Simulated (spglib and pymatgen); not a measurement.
# Hf₅Ge₃: one structure

```
Hf5Ge3
1.0
    7.94169     0.00000     0.00000
   -3.97084     6.87771     0.00000
    0.00000     0.00000     5.52628
Hf Ge
10 6
Direct
  0.33333   0.66667   0.00000
  0.66667   0.33333   0.00000
  0.66667   0.33333   0.50000
  0.33333   0.66667   0.50000
  0.25308   0.00000   0.25000
  0.74692   0.00000   0.75000
  0.25308   0.25308   0.75000
  0.74692   0.74692   0.25000
  0.00000   0.25308   0.25000
  0.00000   0.74692   0.75000
  0.61077   0.00000   0.25000
  0.38923   0.00000   0.75000
  0.61077   0.61077   0.75000
  0.38923   0.38923   0.25000
  0.00000   0.61077   0.25000
  0.00000   0.38923   0.75000
```

**Question.** Compute the reciprocal basis b1, b2, b3 (a_i·b_j = 2π δ_ij).

**Answer.** rows in 1/Å:
```
0.7912  0.4568  0.0000
0.0000  0.9136  0.0000
0.0000  0.0000  1.1370
```

Zone volume 0.8218 Å⁻³.

**Question.** How many irreducible k-points remain of a Γ-centred 12×12×8 mesh, with time reversal?

**Answer.** 95 of 1152.

The structure is the DFT-relaxed one (GGA, GGA+U or r2SCAN) of Materials Project entry mp-1739. Analysis: spglib and pymatgen, 0.01 Å.
